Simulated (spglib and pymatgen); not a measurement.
```
CELL_PARAMETERS angstrom
      7.57872     0.00000     0.00000
     -3.78936     6.56336     0.00000
      0.00000     0.00000     4.06611
ATOMIC_POSITIONS crystal
  Nd 0.00000 0.58600 0.50000
  Nd 0.58600 0.00000 0.50000
  Nd 0.41400 0.41400 0.50000
  In 0.75296 0.75296 0.00000
  In 0.00000 0.24704 0.00000
  In 0.24704 0.00000 0.00000
  Cu 0.33333 0.66667 0.00000
  Cu 0.66667 0.33333 0.00000
  Cu 0.00000 0.00000 0.50000
```

### Question
Give the reciprocal lattice vectors (with 2π) and the volume of the Brillouin zone.

### Answer
rows in 1/Å:
```
0.8291  0.4787  0.0000
0.0000  0.9573  0.0000
0.0000  0.0000  1.5453
```

Zone volume 1.226 Å⁻³.

### Question
Reduce the Γ-centred 6×6×8 Monkhorst–Pack mesh by symmetry and time reversal: how many points are left?

### Answer
35 of 288.

The structure is the DFT-relaxed one (GGA, GGA+U or r2SCAN) of Materials Project entry mp-22696. By spglib and pymatgen, symprec 0.01 Å.
